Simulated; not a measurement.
**Al2SeTe monolayer in a perpendicular field**

Aim: how the Al2SeTe monolayer screens a field along its normal, and what the field does to its bands. A positive field points along +c.

Calculated with an electronic-structure code; plane-wave DFT, PBE-D3(BJ), built-in PAW.

Report form: the programs' logs are mostly left out.

## (1) Set-up

The cell holds 4 atoms: 1 Te, 2 Al and 1 Se. Its edges and angles: a = 3.947 Å, b = 3.947 Å, c = 40.186 Å, α = 90.0°, β = 90.0°, γ = 120.0°. Vacuum lies along c.

## (2) Relaxation

The starting cell is a guess, so the in-plane lattice and the atoms are relaxed first, with the slab cut off from its images along the normal.

input.yaml reads:

```yaml
crystal:
  lattice:
    - [3.9468, 0.0, 0.0]
    - [-1.9734, 3.4180290637, 0.0]
    - [0.0, 0.0, 40.1855164787]
  atoms:
    - { symbol: Te, position: [0.3333333333, 0.6666666667, 0.442945657] }
    - { symbol: Al, position: [0.0, 0.0, 0.4751227846] }
    - { symbol: Al, position: [0.0, 0.0, 0.5353434863] }
    - { symbol: Se, position: [0.3333333333, 0.6666666667, 0.557054343] }
  periodic: [true, true, false]
kpoints:
  mp_grid: { grid: [12, 12, 1] }
hamiltonian:
  xc: pbe
  dispersion: d3bj
scf:
  occupations: { method: fermi_dirac, width: 0.05 }
  convergence: { dr2_threshold: 1.0e-09 }
relax:
  f_tol: 0.004
  max_steps: 90
  cell: {}
output:
  write_potential: true
  write_density: true
  volumetric_format: npy
```

On the command line:

```console
$ dft run input.yaml --threads 2 --pin off --max-ram 3072MiB --backend cpu --events-out ev --progress --plain --runs-dir out
```

It took 67 s on 2 threads of Intel Xeon Platinum 8488C (Sapphire Rapids), shared host; peak memory 0.82 GiB; 2.2 min of CPU time.

The steps of the relaxation:

| step | energy less that of the first step (eV) | largest force component (eV/Å) | volume (Å³) |
| --- | --- | --- | --- |
| 1 | 0.0000 | 1.1437 | 542.11 |
| 2 | -0.1919 | 0.3644 | 539.77 |
| 3 | -0.2055 | 0.1378 | 533.57 |
| 4 | -0.2071 | 0.0192 | 530.71 |
| 5 | -0.2072 | 0.0099 | 530.09 |
| 6 | -0.2072 | 0.0045 | 529.85 |
| 7 | -0.2072 | 0.0000 | 529.93 |
| 8* | -0.2068 | 0.0000 | 529.93 |

Relaxation steps marked * repeat the geometry before them on a plane-wave basis chosen anew for their cell, so energy and pressure can jump there.

Forces are held to the 6 operations that the run works with; a distortion that breaks them can't arise in this run.

| cell as run | before | after | change |
| --- | --- | --- | --- |
| a (Å) | 3.947 | 3.902 | -1.1 % |
| b (Å) | 3.947 | 3.902 | -1.1 % |

The atoms that moved most (Å, along periodic axes as changes of fractional coordinates times the final cell, across vacuum about the mean position):

| atom | dx | dy | dz | length |
| --- | --- | --- | --- | --- |
| Se4 | 0.000 | 0.000 | 0.253 | 0.253 |
| Te1 | 0.000 | 0.000 | -0.179 | 0.179 |
| Al2 | 0.000 | 0.000 | -0.105 | 0.105 |
| Al3 | 0.000 | 0.000 | 0.030 | 0.030 |

The relaxed structure:

```cif
data_structure
_symmetry_space_group_name_H-M 'P 1'
_symmetry_Int_Tables_number 1
_cell_length_a 3.9022
_cell_length_b 3.9022
_cell_length_c 40.1855
_cell_angle_alpha 90.000
_cell_angle_beta 90.000
_cell_angle_gamma 120.000
_cell_volume 529.93
loop_
_atom_site_label
_atom_site_type_symbol
_atom_site_fract_x
_atom_site_fract_y
_atom_site_fract_z
_atom_site_occupancy
Te1 Te 0.33333 0.66667 0.43850 1
Al2 Al 0.00000 0.00000 0.47252 1
Al3 Al 0.00000 0.00000 0.53610 1
Se4 Se 0.33333 0.66667 0.56335 1
```

The lattice constant a goes from 3.947 to 3.902 Å.

## (3) Atoms held, field 0

A sawtooth potential applies the field, turning back in the middle of the vacuum. With the dipole correction the typed value is the field outside the slab. The induced dipole is small, so the SCF threshold is tight.

The cell differs from the one that the last finished run ended in (c 40.186 → 23.017 Å).

input.yaml reads:

```yaml
crystal:
  lattice:
    - [3.9021874165, 0.0, 0.0]
    - [-1.9510937083, 3.379393433, 0.0]
    - [0.0, 0.0, 23.0171384526]
  atoms:
    - { symbol: Te, position: [0.3333333333, 0.6666666667, 0.3910129845] }
    - { symbol: Al, position: [0.0, 0.0, 0.4504007122] }
    - { symbol: Al, position: [0.0, 0.0, 0.5614084427] }
    - { symbol: Se, position: [0.3333333333, 0.6666666667, 0.6089870155] }
kpoints:
  mp_grid: { grid: [12, 12, 1] }
  band_path:
    path: [[0, 0, 0], [0.5, 0, 0], [0.33333333, 0.33333333, 0], [0, 0, 0]]
    npoints: 16
hamiltonian:
  xc: pbe
  dispersion: d3bj
scf:
  occupations: { method: fermi_dirac, width: 0.02585 }
  convergence: { dr2_threshold: 1.0e-10 }
efield:
  axis: 3
  dipole_correction: true
  ramp_position: 0.97
  ramp_width: 0.06
  amplitude: 0
output:
  dos: { projected: true, e_range: [-6, 5] }
  write_potential: true
  write_density: true
  volumetric_format: npy
  elf: true
```

The job ended after 9.5 s (2 threads; peak memory 0.63 GiB).

This step gave:

```
gap on the k-mesh                  : 1.570 eV
dipole along the normal            : -0.01150 e·Å
gap along the path                 : 1.570 eV
smallest direct gap along the path : 1.933 eV
step between the vacuum levels     : 0.1578 eV
ionisation energy, upper face      : 5.332 eV
electron affinity, upper face      : 3.763 eV
ionisation energy, lower face      : 5.175 eV
gap, the smaller of path and mesh  : 1.570 eV
```

Running mean over a fixed 2.7 Å (it still follows the layers) of the planar mean; the ramp of the sawtooth is left out. The electron's electrostatic potential energy less the Fermi level by z:

| z (Å) | electron's electrostatic potential energy less the Fermi level (eV) |
| --- | --- |
| 3.5 | 4.40 |
| 4.0 | 4.40 |
| 4.5 | 4.40 |
| 5.0 | 4.39 |
| 5.5 | 4.38 |
| 6.0 | 4.32 |
| 6.5 | 4.10 |
| 7.0 | 3.25 |
| 7.5 | 2.20 |
| 8.0 | 1.25 |
| 8.5 | -0.492 |
| 9.0 | -1.99 |
| 9.5 | -2.84 |
| 10.0 | -2.57 |
| 10.5 | -2.19 |
| 11.0 | -1.60 |
| 11.5 | -1.14 |
| 12.0 | -1.46 |
| 12.5 | -2.29 |
| 13.0 | -3.24 |
| 13.5 | -3.71 |
| 14.0 | -2.86 |
| 14.5 | -1.37 |
| 15.0 | 0.627 |
| 15.5 | 2.38 |
| 16.0 | 3.72 |
| 16.5 | 4.36 |
| 17.0 | 4.51 |
| 17.5 | 4.54 |
| 18.0 | 4.55 |
| 18.5 | 4.55 |
| 19.0 | 4.56 |
| 19.5 | 4.56 |

The density of states has structure finer than the step of the table below, so its rows give means over 0.2 eV, whole bins alone (the curve runs from -6 to 2.79 eV). Peaks (eV: height): -4.04: 10.5, -3.27: 6.04, -3.02: 6.90, -2.47: 7.42, -2.09: 4.93, 1.99: 6.97, 2.52: 6.42.

The density of states by energy, zero at the Fermi level of the run, which the smearing sets inside the gap; means over each step:

energy (eV), density of states (states/eV a cell) and a bar:
```
     -5.8        2.2 #############
     -5.6        1.1 ######
     -5.4        0.8 #####
     -5.2        0.7 ####
     -5.0        0.7 ####
     -4.8        1.0 ######
     -4.6        1.1 ######
     -4.4        1.2 #######
     -4.2        2.3 ##############
     -4.0        5.0 ##############################
     -3.8        2.7 ################
     -3.6        2.8 #################
     -3.4        3.4 #####################
     -3.2        3.5 #####################
     -3.0        4.7 #############################
     -2.8        3.1 ###################
     -2.6        3.3 ####################
     -2.4        3.5 #####################
     -2.2        2.5 ###############
     -2.0        3.0 ##################
     -1.8        2.0 ############
     -1.6        1.9 ###########
     -1.4        2.0 ############
     -1.2        2.9 #################
     -1.0        0.7 ####
     -0.8        0.2 #
     -0.6        0.0 
     -0.4        0.0 
     -0.2        0.0 
      0.0        0.0 
      0.2        0.0 
      0.4        0.0 
      0.6        0.0 
      0.8        0.4 ##
      1.0        2.1 #############
      1.2        2.4 ##############
      1.4        1.5 #########
      1.6        1.3 ########
      1.8        1.8 ###########
      2.0        2.6 ###############
      2.2        1.2 #######
      2.4        2.3 ##############
      2.6        4.6 ############################
```

Projected DOS per atom over height of the atomic layer and energy from the Fermi level. Layers: Te Al Al Se from below.

Values in states/eV, 22 rows by 4 columns, each cell a mean:
```
0.51 1.14 1.02 0.41
0.26 0.49 0.42 0.20
0.27 0.48 0.74 0.28
0.24 0.36 0.57 0.26
0.34 0.45 0.62 0.36
0.00 0.00 0.01 0.00
0.00 0.00 0.00 0.00
0.00 0.00 0.00 0.00
0.00 0.00 0.00 0.00
0.61 0.22 0.11 0.30
0.95 0.45 0.29 0.44
0.97 0.54 0.34 0.24
1.38 0.70 0.33 0.21
1.56 0.45 0.17 1.44
1.39 0.43 0.27 1.60
0.54 0.30 0.56 2.02
0.75 0.49 0.48 1.15
0.81 0.47 0.59 1.25
0.17 0.09 0.27 0.55
0.23 0.14 0.14 0.24
0.35 0.23 0.10 0.14
0.77 0.61 0.23 0.28
```
Columns: height of the atomic layer (Å) from 9 to 14.0 (not evenly spaced); rows upwards: energy from the Fermi level (eV) from -5.96 to 2.77.

The electronic bands at the labelled points (eV, zero at the Fermi level of the run, which the smearing sets inside the gap):

| point | band 16 | band 17 | band 18 | band 19 | band 20 | band 21 | band 22 | band 23 |
| --- | --- | --- | --- | --- | --- | --- | --- | --- |
| Γ | -2.38 | -1.28 | -0.78 | -0.78 | 1.16 | 2.81 | 3.31 | 3.31 |
| halfway | -3.15 | -2.93 | -1.60 | -1.21 | 1.46 | 2.32 | 3.48 | 3.84 |
| M | -3.36 | -2.65 | -2.18 | -2.18 | 0.79 | 1.62 | 2.49 | 2.85 |
| halfway | -3.60 | -3.26 | -2.48 | -2.15 | 1.17 | 2.31 | 2.98 | 3.41 |
| K | -4.35 | -3.15 | -2.33 | -2.28 | 0.87 | 2.59 | 3.04 | 3.86 |
| halfway | -3.44 | -3.06 | -2.39 | -1.24 | 1.99 | 2.75 | 3.20 | 3.89 |
| Γ | -2.38 | -1.28 | -0.78 | -0.78 | 1.16 | 2.81 | 3.31 | 3.31 |

Electrostatic potential energy in the ca plane at fractional y = 0.667, with atoms of Te and Se within 0.2 Å of it. With pseudopotentials it is smooth inside the atoms' cores, unlike the true potential.

Ten even steps from '0' (-19 eV) to '9' (4 eV), each cell a mean:
```
99999999999999999998887667888766778999999999
99999999999999999999887666888765678999999999
99999999999999999998887767888776778899999999
99999999999999999875456778899887766789999999
99999999999999999730212688999987300158999999
99999999999999998508981389999985023117999999
99999999999999998429993279999984045207999999
99999999999999998507971489999985012028999999
99999999999999999730103688999987410268999999
99999999999999999986567778898877767789999999
```
Columns run along c (16.0 Å, from fractional 0.07 to 0.77 of the cell; values clipped at the 3rd and 97th percentile), rows up along a (3.9 Å). Atoms in or near the plane, at fractional coordinates: Te at (0.39, 0.33), Se at (0.61, 0.33).

Valence density in the ca plane at fractional y = 0.667, with atoms of Te and Se within 0.2 Å of it. It is the smooth field of the valence electrons, not physical close to the nuclei.

Ten steps, logarithmic in the rise over the least value, from '0' (0 e/Å³) to '9' (32 e/Å³), each cell a mean:
```
00000000000000000000000000000000000000000000
00000000000000000000000000000000000000000000
00000000000000000000011000000000000000000000
00000000000000000011111100000001111100000000
00000000000000000123432100000001233210000000
00000000000000000136763100000001378521000000
00000000000000000147874110000002489731000000
00000000000000000135763100000001367521000000
00000000000000000112332100000001223210000000
00000000000000000001111100000001111100000000
```
Columns run along c (16.0 Å, from fractional 0.07 to 0.77 of the cell), rows up along a (3.9 Å). Atoms in or near the plane, at fractional coordinates: Te at (0.39, 0.33), Se at (0.61, 0.33).

ELF in the ca plane at fractional y = 0.667, with atoms of Te and Se within 0.2 Å of it. It is the smooth field of the valence electrons, not physical close to the nuclei.

Ten even steps from '0' (0.00) to '9' (0.88), each cell a mean:
```
00000000000000001123455544566434544211000000
00000000000000000001234434677533321000000000
00000000000000001234566644565434554321000000
00000000000000246777678863332247888776421000
00000000000002478875446763101257888999752100
00000000000013689862014552000257854899864100
00000000000013689850003552000257732699974200
00000000000013689862124653000258865899864100
00000000000002468875556763111257888998742000
00000000000000135677678763333346888765310000
```
Columns run along c (16.0 Å, from fractional 0.07 to 0.77 of the cell), rows up along a (3.9 Å). Atoms in or near the plane, at fractional coordinates: Te at (0.39, 0.33), Se at (0.61, 0.33).

The gap is 1.57 eV, with the valence edge 5.33 eV and the conduction edge 3.76 eV under the upper vacuum level. Spin-orbit coupling, left out in this run, matters for the bands of elements this heavy.

## (4) Single point, field 0.1 V/Å

Edit input.yaml of step 3 so:

```diff
@@ -26,5 +26,4 @@
   ramp_width: 0.06
-  amplitude: 0
+  amplitude: 0.1
 output:
-  dos: { projected: true, e_range: [-6, 5] }
   write_potential: true
@@ -32,2 +31 @@
   volumetric_format: npy
-  elf: true
```

Run time: 9.8 s. Hardware: 2 threads; peak memory 0.58 GiB.

The dipole is 0.0401 e·Å, 0.0516 e·Å from its value without field, and the gap 1.599 eV.

## (5) Atoms held, field -0.1 V/Å

Edit input.yaml of step 4 so:

```diff
@@ -26,3 +26,3 @@
   ramp_width: 0.06
-  amplitude: 0.1
+  amplitude: -0.1
 output:
```

Wall time 9.9 s (2 threads); peak memory 0.59 GiB.

The dipole is -0.0631 e·Å, -0.0516 e·Å from its value without field, and the gap 1.540 eV.

## (6) Response, atoms held

This step: plane-wave DFT, PBE-D3(BJ), built-in PAW; response to a field along the normal, atoms held.

The dipoles give the slope, and the difference of two potentials shows where the field is screened.

Numbers from this step:

```yaml
equivalent_conductor_thickness_p_eps_0ae: 7.080 Å
distance_between_the_outer_atoms: 5.017 Å
```

Table of dipole of the cell by applied field:

| applied field (V/Å) | dipole of the cell (e·Å) |
| --- | --- |
| -0.1000 | -0.0631 |
| 0.0000 | -0.0115 |
| 0.1000 | 0.0401 |

Local field over the applied field, running mean. From the potentials at -0.1 and 0.1 V/Å; running mean over 2.5 Å. Table of local field over applied field by z:

| z (Å) | local field over applied field |
| --- | --- |
| 4.5 | 0.997 |
| 5.0 | 0.992 |
| 5.5 | 0.977 |
| 6.0 | 0.942 |
| 6.5 | 0.864 |
| 7.0 | 0.730 |
| 7.5 | 0.560 |
| 8.0 | 0.382 |
| 8.5 | 0.215 |
| 9.0 | 0.0986 |
| 9.5 | 0.0603 |
| 10.0 | 0.0681 |
| 10.5 | 0.0846 |
| 11.0 | 0.114 |
| 11.5 | 0.145 |
| 12.0 | 0.137 |
| 12.5 | 0.111 |
| 13.0 | 0.101 |
| 13.5 | 0.110 |
| 14.0 | 0.161 |
| 14.5 | 0.283 |
| 15.0 | 0.452 |
| 15.5 | 0.629 |
| 16.0 | 0.789 |
| 16.5 | 0.902 |
| 17.0 | 0.961 |
| 17.5 | 0.985 |
| 18.0 | 0.995 |
| 18.5 | 0.998 |

Electrons, planar mean, per unit field. Table of induced electron density by z:

z (Å), induced electron density (e/Å³ per V/Å) and a bar from the least value:
```
      4.5    0.00001 ################
      5.0    0.00004 ################
      5.5    0.00011 ################
      6.0    0.00029 #################
      6.5    0.00073 ###################
      7.0    0.00166 #######################
      7.5    0.00304 #############################
      8.0    0.00318 ##############################
      8.5    0.00119 #####################
      9.0    0.00074 ###################
      9.5    0.00027 #################
     10.0   -0.00106 ###########
     10.5   -0.00116 ##########
     11.0    0.00049 ##################
     11.5    0.00031 #################
     12.0   -0.00076 ############
     12.5    0.00022 #################
     13.0    0.00137 ######################
     13.5   -0.00005 ###############
     14.0   -0.00075 ############
     14.5   -0.00182 #######
     15.0   -0.00347 
     15.5   -0.00258 ####
     16.0   -0.00123 ##########
     16.5   -0.00050 #############
     17.0   -0.00019 ###############
     17.5   -0.00007 ###############
     18.0   -0.00002 ################
     18.5   -0.00001 ################
```

The smaller of the gaps on the path and on the k-mesh, counted as 0 under 0.03 eV. Gap against applied field:

| applied field (V/Å) | gap (eV) |
| --- | --- |
| -0.1000 | 1.54 |
| 0.0000 | 1.57 |
| 0.1000 | 1.60 |

By hand: between -0.1 and 0.1 V/Å the dipole changes by 0.1032 e·Å, a slope of 0.5159 e·Å²/V. A perfect conductor of thickness t has p = ε₀AEt, so t = 180.95 × 0.5159 / 13.187 = 7.08 Å (e/ε₀ = 180.95 V·Å, A in Å²).

The induced dipole is that of a conductor 7.08 Å thick.

## (7) Results

| Property | Result |
| --- | --- |
| gap without field | 1.57 eV |
| ionisation energy, upper face | 5.33 eV |
| electron affinity, upper face | 3.76 eV |
| step between the vacuum levels | 0.158 eV |
| equivalent conductor thickness, atoms held | 7.08 Å |

The induced dipole equals that of a perfect conductor 7.08 Å thick, while the outer atoms lie 5.02 Å apart; an out-of-plane ε follows only once a thickness t is chosen, by 1 − 1/ε = 7.08 Å / t. The two faces differ: the vacuum level above lies 0.16 eV higher than the one below. The gap goes from 1.57 eV to 1.54 eV at -0.1 V/Å. Semilocal functionals give gaps that are too small, and excitons are not included. Spin-orbit coupling is left out, which matters for the bands of elements this heavy.

[Logs are printed without paths, hosts, clocks, repeated set-up lines and the standing remarks that a program may print on its own settings, such as how far it seeks lower states.]

[Hosts, paths, dates, database ids (printed as entryN), source tags and the programs' standing remarks are cut or masked in the printed files.]

[Maps of the electrostatic potential energy from the program leave out the sawtooth potential of an applied field or a dipole correction, so their vacuum need not be flat; planar profiles and work functions include it.]

[The density of states shown here was stored with 400 of the rows of the run's finer table, so its peaks can read low, often by over a quarter, or be missed, and its means over a window can be off by a tenth or more.]
